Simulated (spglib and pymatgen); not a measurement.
Total pair distribution g(r) of the ideal crystal, all pairs weighted alike, broadened by a Gaussian of σ = 0.08 Å:

```
r (Å) | g(r)
      1.7 |  0.00
      1.8 |  0.02
      1.9 | ### 0.31
      2.0 | ############### 1.77
      2.1 | ############################## 3.59
      2.2 | ######################## 2.90
      2.3 | ######## 0.91
      2.4 | # 0.10
      2.5 |  0.00
      2.6 |  0.02
      2.7 | ## 0.28
      2.8 | ######### 1.03
      2.9 | ############ 1.40
      3.0 | ############### 1.79
      3.1 | ############### 1.78
      3.2 | ########## 1.18
      3.3 | ####### 0.79
      3.4 | #### 0.51
      3.5 | ######## 0.99
      3.6 | ################ 1.89
      3.7 | ################ 1.94
      3.8 | ############ 1.46
      3.9 | ####### 0.86
      4.0 | ### 0.38
      4.1 | ## 0.27
      4.2 | ### 0.39
      4.3 | ##### 0.60
      4.4 | ### 0.41
      4.5 | #### 0.46
      4.6 | ########## 1.19
      4.7 | ############ 1.46
      4.8 | ########### 1.33
      4.9 | ############# 1.57
      5.0 | ######### 1.06
      5.1 | ######## 0.90
      5.2 | ############## 1.70
      5.3 | ############## 1.65
      5.4 | ######### 1.09
      5.5 | ######### 1.11
      5.6 | ######## 0.95
      5.7 | ##### 0.55
      5.8 | ### 0.32
      5.9 | ## 0.20
      6.0 | ### 0.36
```

Task: To which candidate does the pair distribution belong?
(A) Nb5Pt3O, P6₃/mcm (No. 193), a = b = 8.0605 Å, c = 5.0784 Å, α = β = 90.00°, γ = 120.00°
(B) MnCO3, P-1 (No. 2), a = 3.8514 Å, b = 4.8673 Å, c = 6.2000 Å, α = 89.54°, β = 73.79°, γ = 89.89°
(C) Mn3Nb6O11, P-3m1 (No. 164), a = b = 6.1212 Å, c = 7.6582 Å, α = β = 90.00°, γ = 120.00°
(D) Rb2Mn3O4, C2/c (No. 15), a = 15.5640 Å, b = 6.6529 Å, c = 5.9790 Å, α = γ = 90.00°, β = 101.93°

Result: C, Mn3Nb6O11, P-3m1 (No. 164), a = b = 6.1212 Å, c = 7.6582 Å, α = β = 90.00°, γ = 120.00°

Other candidates: Rb2Mn3O4, DFT-relaxed, Materials Project mp-1188117; Nb5Pt3O, DFT-relaxed, Materials Project mp-17525; MnCO3, DFT-relaxed, Materials Project mp-1078473.

Structure: Materials Project mp-31908, relaxed with DFT. (spglib and pymatgen; tolerance 0.01 Å.)
